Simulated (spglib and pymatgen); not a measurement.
## Lu$_{2}$In in P6₃/mmc

Space group P6₃/mmc (No. 194); a = b = 5.2422 Å, c = 6.5619 Å, α = β = 90.00°, γ = 120.00°

| atom | site | symmetry | x | y | z |
|---|---|---|---|---|---|
| Lu | 2a | -3m. | 0.0000 | 0.0000 | 0.0000 |
| Lu | 2d | -6m2 | 0.6667 | 0.3333 | 0.2500 |
| In | 2c | -6m2 | 0.3333 | 0.6667 | 0.2500 |

**Question.** How many optical modes are there at Γ, of which symmetry, and which show in IR and Raman spectra?

**Answer.** Point group 6/mmm, 6 atoms in the primitive cell, 18 modes. Γ = 2B1g + 2E2g + 3A2u + B2u + 3E1u + E2u. Acoustic: A2u + E1u. IR active: 2A2u + 2E1u. Raman active: 2E2g. Silent: 2B1g + B2u + E2u. (Labels as in phonopy's character tables, standard setting.)

**Question.** State what symmetry allows for the dielectric, piezoelectric and elastic tensors.

**Answer.** 
```
Quantity                                                                               Result
------------------------  -------------------------------------------------------------------
Point group                                                                             6/mmm
Centre of inversion                                                                       yes
Chiral (Sohncke) group                                                                     no
Spontaneous polarisation                                                            forbidden
Dielectric tensor                                       2 independent; non-zero ε11, ε22, ε33
Piezoelectric tensor                                                                 all zero
Elastic tensor            5 independent; non-zero C11, C12, C13, C22, C23, C33, C44, C55, C66
```

(Cartesian frame: a along x, b in the xy plane; Voigt indices.)

The structure is the DFT-relaxed one (GGA, GGA+U or r2SCAN) of Materials Project entry mp-1250. Worked out with spglib and pymatgen to 0.01 Å.
